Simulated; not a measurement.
**CrGe: a form to analyse**

Given:

```cif
data_Cr3Ge3
_chemical_formula_sum 'Cr3 Ge3'
_space_group_name_H-M_alt 'P 1'
_space_group_IT_number 1
_cell_length_a 5.02270
_cell_length_b 5.02270
_cell_length_c 4.17097
_cell_angle_alpha 90.000
_cell_angle_beta 90.000
_cell_angle_gamma 120.000
loop_
_space_group_symop_operation_xyz
  'x, y, z'
loop_
_atom_site_label
_atom_site_type_symbol
_atom_site_fract_x
_atom_site_fract_y
_atom_site_fract_z
_atom_site_occupancy
Cr1 Cr 0.50000 0.00000 0.00000 1
Cr2 Cr 0.50000 0.50000 0.00000 1
Cr3 Cr 0.00000 0.50000 0.00000 1
Ge1 Ge 0.00000 0.00000 0.00000 1
Ge2 Ge 0.33333 0.66667 0.50000 1
Ge3 Ge 0.66667 0.33333 0.50000 1
```

Find the space group, the conventional cell and the occupied Wyckoff positions.

Hexagonal, point group 6/mmm, Pearson symbol hP6; the primitive cell holds 6 atoms. Sites, in one of the equivalent choices of origin:

Space group P6/mmm (No. 191); a = 5.023 Å, b = 5.023 Å, c = 4.171 Å, α = 90.00°, β = 90.00°, γ = 120.00°

```json
[
 {"atom": "Cr", "site": "3f", "symmetry": "mmm", "x": "0.0000", "y": "0.5000", "z": "0.0000"},
 {"atom": "Ge", "site": "1a", "symmetry": "6/mmm", "x": "0.0000", "y": "0.0000", "z": "0.0000"},
 {"atom": "Ge", "site": "2d", "symmetry": "-6m2", "x": "0.3333", "y": "0.6667", "z": "0.5000"}
]
```

The structure was relaxed: PBE, not spin-polarised, no dispersion term. These elements were put into this structure type; it need not be a real phase. (spglib and pymatgen; tolerance 0.01 Å.)
